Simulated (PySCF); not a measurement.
Gas-phase reaction: i-Si₄H₁₀ + 4 H₂O ⇌ 4 H₃SiOH + H₂

Computed with PySCF and rigid-rotor harmonic-oscillator thermochemistry at 1 bar. † marks an energy on the PBE0/def2-TZVP geometry and frequencies; other levels use their own. MP2 freezes the core. 6-31G* has spherical d functions here. All species are closed-shell singlets. B3LYP is the form with VWN-RPA correlation. H₃SiOH: computed as isolated molecules; such fragments, hydroxides, amides, oligomers or adducts are transient or little studied in the gas. MP2 isn't extrapolated to the basis-set limit; its ΔH°(298 K) is -308.6 kJ in def2-SVP and -337.8 kJ in def2-TZVPP. The harmonic model lacks anharmonicity and excited electronic states, which grow with temperature; levels with a mode under 35 cm⁻¹ are left out. Internal rotation in i-Si₄H₁₀, H₃SiOH is treated as a harmonic vibration of one conformer, which makes the entropy rough.

ΔH° and ΔS° at 298 K: B3LYP/6-31G* -362 kJ, -9 J/K; BLYP/def2-TZVP† -346 kJ, -2 J/K; MP2/def2-SVP† -309 kJ, -2 J/K; PBE0/def2-SVP† -256 kJ, -2 J/K; r2SCAN/def2-TZVP† -328 kJ, -2 J/K.

Task: With the heat capacities included, give log10 K (1 bar) at 500, 600, 800, 1600, 2000 K from B3LYP/6-31G*, BLYP/def2-TZVP†, MP2/def2-SVP†, PBE0/def2-SVP†, r2SCAN/def2-TZVP†.

Result: 
| T (K) | B3LYP/6-31G* | BLYP/def2-TZVP† | MP2/def2-SVP† | PBE0/def2-SVP† | r2SCAN/def2-TZVP† |
|---|---|---|---|---|---|
| 500 | 37.2 | 35.9 | 32.0 | 26.5 | 34.0 |
| 600 | 30.8 | 29.8 | 26.6 | 21.9 | 28.2 |
| 800 | 22.9 | 22.2 | 19.8 | 16.3 | 21.0 |
| 1600 | 11.2 | 11.0 | 9.8 | 8.0 | 10.4 |
| 2000 | 8.9 | 8.8 | 7.8 | 6.5 | 8.3 |
